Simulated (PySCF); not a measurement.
Gas-phase reaction: SnH3Cl + Cl2 ⇌ SnHCl3 + 2 H

Energies from PySCF, thermal terms from the rigid-rotor harmonic-oscillator model, ideal gas at 1 bar. † marks an energy on the PBE0/def2-TZVP geometry and frequencies; other levels use their own. MP2 and CCSD(T) freeze the core. Open shells (unrestricted): H (multiplicity 2); the rest are closed-shell singlets. Sn: scalar-relativistic def2 core potential, no spin-orbit coupling. SnH3Cl, SnHCl3: computed as isolated molecules; such fragments, hydroxides, amides, oligomers or adducts are transient or little studied in the gas. MP2 isn't extrapolated to the basis-set limit; its ΔH°(298 K) is 32.2 kJ in def2-SVP and 63.6 kJ in def2-TZVPP. CCSD(T) isn't extrapolated to the basis-set limit; its ΔH°(298 K) is 77.7 kJ in def2-SVP and 107.4 kJ in def2-TZVPP. The harmonic model lacks anharmonicity and excited electronic states, which grow with temperature; levels with a mode under 35 cm⁻¹ are left out. Soft modes under 120 cm⁻¹ make the harmonic entropy rough for SnHCl3.

ΔH° and ΔS° at 298 K: CCSD(T)/def2-TZVPP† 107 kJ, 76 J/K; HF/def2-TZVP† -7 kJ, 76 J/K; MP2/def2-SVP† 32 kJ, 76 J/K; MP2/def2-TZVPP† 64 kJ, 76 J/K; PBE/def2-SVP 89 kJ, 77 J/K; PBE/def2-TZVP† 108 kJ, 76 J/K.

Task: With the heat capacities included, give log10 K (1 bar) at 600, 800, 1200, 1800, 2500 K from CCSD(T)/def2-TZVPP†, HF/def2-TZVP†, MP2/def2-SVP†, MP2/def2-TZVPP†, PBE/def2-SVP, PBE/def2-TZVP†.

Result: 
| T (K) | CCSD(T)/def2-TZVPP† | HF/def2-TZVP† | MP2/def2-SVP† | MP2/def2-TZVPP† | PBE/def2-SVP | PBE/def2-TZVP† |
|---|---|---|---|---|---|---|
| 600 | -5.1 | 4.9 | 1.5 | -1.3 | -3.5 | -5.1 |
| 800 | -2.5 | 4.9 | 2.4 | 0.3 | -1.3 | -2.5 |
| 1200 | 0.1 | 5.1 | 3.4 | 2.1 | 0.9 | 0.1 |
| 1800 | 2.0 | 5.3 | 4.2 | 3.3 | 2.5 | 2.0 |
| 2500 | 3.1 | 5.5 | 4.6 | 4.0 | 3.4 | 3.1 |
